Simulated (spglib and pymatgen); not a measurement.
A powder of ErPt2 is cubic.

Simulated powder pattern, Fe Kα, λ = 1.93735 Å (kinematic, ideal powder, no thermal factors, no anomalous dispersion; the 18 strongest lines at most, above 1 %, up to 2θ = 90°):

| 2θ (°) | I/Imax (%) |
|---|---|
| 25.49 | 11 |
| 42.23 | 23 |
| 49.97 | 100 |
| 52.36 | 45 |
| 61.25 | 7.0 |
| 67.44 | 2.6 |
| 77.20 | 8.6 |
| 82.87 | 35 |

Task: Assign Miller indices and find the cell.

Result: With 1/d² = (h² + k² + l²)/a², the values of sin²θ stand in the ratios 3 : 8 : 11 : 12 : 16 : 19 : 24 : 27. Centring F, a = 7.6062 Å, b = 7.6062 Å, c = 7.6062 Å, α = 90.00°, β = 90.00°, γ = 90.00°. Lines: 25.49° (111), 42.23° (220), 49.97° (311), 52.36° (222), 61.25° (400), 67.44° (331), 77.20° (422), 82.87° (511)+(333). The structure behind the pattern has space group Fd-3m, origin choice 1 (No. 227); the lines alone need not fix it.

Structure: Materials Project mp-480, relaxed with DFT. (spglib and pymatgen; tolerance 0.01 Å.)
